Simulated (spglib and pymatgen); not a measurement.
**SmMn$_{2}$O$_{5}$: one structure**

Consider the following.

```cif
data_Mn8O20Sm4
_chemical_formula_sum 'Sm4 Mn8 O20'
_space_group_name_H-M_alt 'P 1'
_space_group_IT_number 1
_cell_length_a 7.39462
_cell_length_b 8.57926
_cell_length_c 5.70649
_cell_angle_alpha 90.000
_cell_angle_beta 90.000
_cell_angle_gamma 90.000
loop_
_space_group_symop_operation_xyz
  'x, y, z'
loop_
_atom_site_label
_atom_site_type_symbol
_atom_site_fract_x
_atom_site_fract_y
_atom_site_fract_z
_atom_site_occupancy
Sm1 Sm 0.36041 0.67212 0.00000 1
Sm2 Sm 0.63959 0.32788 0.00000 1
Sm3 Sm 0.86041 0.82788 0.00000 1
Sm4 Sm 0.13959 0.17212 0.00000 1
Mn1 Mn 0.08907 0.85043 0.50000 1
Mn2 Mn 0.91093 0.14957 0.50000 1
Mn3 Mn 0.58907 0.64957 0.50000 1
Mn4 Mn 0.41093 0.35043 0.50000 1
Mn5 Mn 0.50000 0.00000 0.25604 1
Mn6 Mn 0.50000 0.00000 0.74396 1
Mn7 Mn 0.00000 0.50000 0.74396 1
Mn8 Mn 0.00000 0.50000 0.25604 1
O1 O 0.89912 0.29383 0.24819 1
O2 O 0.10088 0.70617 0.75181 1
O3 O 0.10088 0.70617 0.24819 1
O4 O 0.89912 0.29383 0.75181 1
O5 O 0.39912 0.20617 0.75181 1
O6 O 0.60088 0.79383 0.24819 1
O7 O 0.60088 0.79383 0.75181 1
O8 O 0.39912 0.20617 0.24819 1
O9 O 0.34661 0.93608 0.50000 1
O10 O 0.65339 0.06392 0.50000 1
O11 O 0.84661 0.56392 0.50000 1
O12 O 0.15339 0.43608 0.50000 1
O13 O 0.00000 0.00000 0.27580 1
O14 O 0.00000 0.00000 0.72420 1
O15 O 0.50000 0.50000 0.72420 1
O16 O 0.50000 0.50000 0.27580 1
O17 O 0.15970 0.44687 0.00000 1
O18 O 0.84030 0.55313 0.00000 1
O19 O 0.65970 0.05313 0.00000 1
O20 O 0.34030 0.94687 0.00000 1
```

Task: What is the symmetry of this crystal? Give space group, standard cell and sites.

Result: Orthorhombic, point group mmm, Pearson symbol oP32; the primitive cell holds 32 atoms. Sites, in one of the equivalent choices of origin:

Space group Pbam (No. 55); a = 7.3946 Å, b = 8.5793 Å, c = 5.7065 Å, α = β = γ = 90.00°

| atom | site | symmetry | x | y | z |
|---|---|---|---|---|---|
| Sm | 4g | ..m | 0.1396 | 0.1721 | 0.0000 |
| Mn | 4h | ..m | 0.4109 | 0.3504 | 0.5000 |
| Mn | 4f | ..2 | 0.0000 | 0.5000 | 0.2560 |
| O | 8i | 1 | 0.3991 | 0.2062 | 0.2482 |
| O | 4h | ..m | 0.1534 | 0.4361 | 0.5000 |
| O | 4e | ..2 | 0.0000 | 0.0000 | 0.2758 |
| O | 4g | ..m | 0.1597 | 0.4469 | 0.0000 |

Structure: Materials Project mp-19358, relaxed with DFT. Worked out with spglib and pymatgen to 0.01 Å.
